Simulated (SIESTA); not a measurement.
Input and output of a self-consistent single point for Y (P-3m1, 2 atoms in the cell) (SIESTA).

Method of the run: GGA PBE, numerical atomic orbitals DZP, PseudoDojo PBE standard norm-conserving potentials (rewritten from UPF to PSML) in SIESTA 5.4.2.

```xyz
2
Lattice="1.8195 -3.1515 0.0000 1.8195 3.1515 0.0000 0.0000 0.0000 5.7128" Properties=species:S:1:pos:R:3 pbc="T T T"
Y      1.8195     1.0505     1.4782
Y      1.8195    -1.0505     4.2846
```

Reference input (self-consistent single point, DFT, GGA PBE, numerical atomic orbitals DZP, PseudoDojo PBE standard norm-conserving potentials (rewritten from UPF to PSML)): XC.functional = GGA; XC.authors = PBE; potentials = PseudoDojo PBE standard; PAO.BasisSize = DZP; PAO.EnergyShift = 0.01 Ry; MeshCutoff = 300 Ry; kgrid.MonkhorstPack = 10 10 6; OccupationFunction = MP; OccupationMPOrder = 0; ElectronicTemperature = 0.1 eV; MaxSCFIterations = 150; SCF.Mixer.Method = Broyden. This run's input differs from it in these lines:

```diff
@@ -27,5 +27,5 @@
 %block kgrid.MonkhorstPack
-   10   0   0  0.0
-    0  10   0  0.0
-    0   0   6  0.0
+   20   0   0  0.0
+    0  20   0  0.0
+    0   0  11  0.0
 %endblock kgrid.MonkhorstPack
@@ -33,3 +33,3 @@
 OccupationMPOrder            0
-ElectronicTemperature        0.1 eV
+ElectronicTemperature        0.02 eV
```

The program printed (abridged):

```
        iscf     Eharris(eV)        E_KS(eV)     FreeEng(eV)     dDmax    Ef(eV) dHmax(eV)
   scf:    1    -2213.011234    -2218.829881    -2218.830503  1.709300 -4.212829  2.570953
   scf:    2    -2218.987101    -2218.909590    -2218.910249  0.025801 -4.255374  2.195281
   scf:    3    -2219.258793    -2219.119526    -2219.120330  0.139544 -4.508702  0.079836
   scf:    4    -2219.122075    -2219.121094    -2219.121889  0.001368 -4.510694  0.026406
   scf:    5    -2219.121421    -2219.121325    -2219.122115  0.001416 -4.513216  0.005213
   [... 13 lines left out ...]
   scf:   19    -2219.121394    -2219.121394    -2219.122191  0.000013 -4.513189  0.000325
   scf:   20    -2219.121394    -2219.121394    -2219.122191  0.000012 -4.513200  0.000296
   scf:   21    -2219.121394    -2219.121394    -2219.122191  0.000010 -4.513210  0.000270
   scf:   22    -2219.121394    -2219.121394    -2219.122191  0.000009 -4.513219  0.000246
SCF Convergence by DM+H criterion
max |DM_out - DM_in|         :     0.0000092618
max |H_out - H_in|      (eV) :     0.0002457993
SCF cycle converged after 22 iterations

Using DM_out to compute the final energy and forces

siesta: E_KS(eV) =            -2219.1214

siesta: E_KS - E_eggbox =     -2219.1214

siesta: Atomic forces (eV/Ang):
     1    0.000000   -0.000006   -0.161832
     2   -0.000000    0.000005    0.161470
   Tot   -0.000000   -0.000001   -0.000362
   Max    0.161832
   Res    0.093329    sqrt( Sum f_i^2 / 3N )
   Max    0.161832    constrained

Stress tensor Voigt[x,y,z,yz,xz,xy] (kbar):        8.36        8.35       14.75        0.00        0.00       -0.00
(Free)E + p*V (eV/cell)    -2219.5509
Target enthalpy (eV/cell)    -2219.1222

siesta: Program's energy decomposition (eV):
siesta: FreeEng =     -2219.122191

   [... lines left out ...]
siesta:     0.005216   -0.000000    0.000000
siesta:    -0.000000    0.005213    0.000000
siesta:     0.000000    0.000000    0.009204

siesta: Cell volume =         65.517376 Ang**3

siesta: Pressure (static):
siesta:                Solid            Molecule  Units
siesta:          -0.00007127         -0.00009641  Ry/Bohr**3
siesta:          -0.00654393         -0.00885196  eV/Ang**3
siesta:         -10.48453952        -14.18239985  kBar
```

The run converged in 22 iterations. Against the reference run the free energy goes up by 6.0 meV/atom, the pressure moves little (-1.09 to -1.05 GPa) and the largest force moves little (0.167 to 0.162 eV/Å).

The starting cell has typed, rounded lattice constants, without a prior relaxation at this level. Its lattice was rescaled by up to half a per cent. One atom was moved a little off its site on purpose. Values carry the incompleteness of an atom-centred basis.

Cost on one core of a shared machine: roughly 3 min.
